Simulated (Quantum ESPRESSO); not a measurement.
# Quadrupole interaction in BeF₂

```xyz
9
Lattice="4.6673 0.0000 0.0000 -2.3336 4.0420 0.0000 0.0000 0.0000 5.1828" Properties=species:S:1:pos:R:3 pbc="T T T"
Be     2.1742     0.0000     1.7276
Be    -1.0871     1.8830     3.4552
Be     1.2465     2.1590     0.0000
F      1.2719     1.1208     1.1520
F      3.0607     0.5411     2.8796
F      2.6683     2.3801     4.6072
F      0.3346     1.6619     4.0308
F     -1.0617     2.9212     2.3032
F      0.7271     3.5008     0.5756
```
The geometry is a computed Materials Project entry, not a measured one. It is BeF2 in P3₁21; whether this form has been observed was not checked. Stability against distortions was not tested.

Convention: |Vzz| is the largest principal value, η_Q = (Vxx − Vyy)/Vzz, |C_Q| = |eQVzz/h|. Cores are frozen. Against all-electron runs on small test molecules, this scheme's |Vzz| missed by −6 to +4 % (−29 % in KF) on F. The structure is static (0 K, no zero-point motion).

Quadrupole moments taken as inputs (sizes, barn, from the tables of PySCF and pymatgen): ⁹Be 0.0529.

What do the calculations give at each independent site (field gradients by PBE PAW (JTH datasets; density from pw.x of a modified build of Quantum ESPRESSO, gradients reconstructed from it by a script), 22.5 Ha, k-mesh 6×6×5 through Γ)?


```json
[
 {"site": "Be (atoms 1, 2, 3)", "site symmetry": "2", "Vzz (a.u.)": "under 0.02", "η_Q": "–", "∣C_Q∣ (MHz)": "under 0.25 (⁹Be)"},
 {"site": "F (atoms 4, 5, 6, 7, 8, 9)", "site symmetry": "1", "Vzz (a.u.)": "1.066", "η_Q": "0.24", "∣C_Q∣ (MHz)": "–"}
]
```
